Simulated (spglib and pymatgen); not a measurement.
NaCe(CO₃)₂: one structure

Space group Pmc2₁ (No. 26); a = 5.1996 Å, b = 6.4493 Å, c = 7.1993 Å, α = β = γ = 90.00°

| atom | site | symmetry | x | y | z |
|---|---|---|---|---|---|
| Na | 2a | m.. | 0.0000 | 0.4824 | 0.0280 |
| Ce | 2b | m.. | 0.5000 | 0.1304 | 0.3262 |
| C | 2b | m.. | 0.5000 | 0.5808 | 0.2432 |
| C | 2a | m.. | 0.0000 | 0.0360 | 0.9983 |
| O | 2a | m.. | 0.0000 | 0.1414 | 0.4154 |
| O | 4c | 1 | 0.2879 | 0.4843 | 0.2805 |
| O | 4c | 1 | 0.2191 | 0.1251 | 0.0342 |
| O | 2b | m.. | 0.5000 | 0.2366 | 0.6654 |

### Question
List the strongest reflections for neutron radiation (λ = 1.5401 Å).

### Answer
Simulated powder pattern, neutron, λ = 1.5401 Å (kinematic, ideal powder, no thermal factors, coherent scattering alone; the 30 strongest lines at most, above 1 %, up to 2θ = 90°):

```csv
2θ (°),d (Å),I/Imax (%),hkl
21.93,4.048,34,(110)
25.21,3.528,23,(111)
27.63,3.225,19,(020)
28.36,3.143,89,(012)
30.16,2.960,100,(102)
30.34,2.943,21,(021)
39.36,2.286,30,(211)
40.04,2.249,32,(013)
41.36,2.180,24,(122)
41.98,2.150,24,(030)
45.21,2.003,29,(212)
46.56,1.948,40,(221)
47.16,1.925,15,(023)
50.49,1.805,14,(123)
50.66,1.800,16,(004)
51.76,1.764,27,(222)
55.84,1.645,14,(114)
58.68,1.572,28,(024)
60.58,1.527,11,(320)
62.71,1.480,13,(204)
72.65,1.300,30,(400)
73.93,1.281,60,(242)
77.84,1.226,16,(314)
78.36,1.219,24,(234)
79.74,1.201,19,(412)
82.31,1.170,11,(144)
82.68,1.166,16,(135)
84.90,1.141,31,(251)
86.35,1.125,16,(413)
88.95,1.099,16,(126)
```

Coordinates from mp-1210295 of the Materials Project (computed, not measured). By spglib and pymatgen, symprec 0.01 Å.
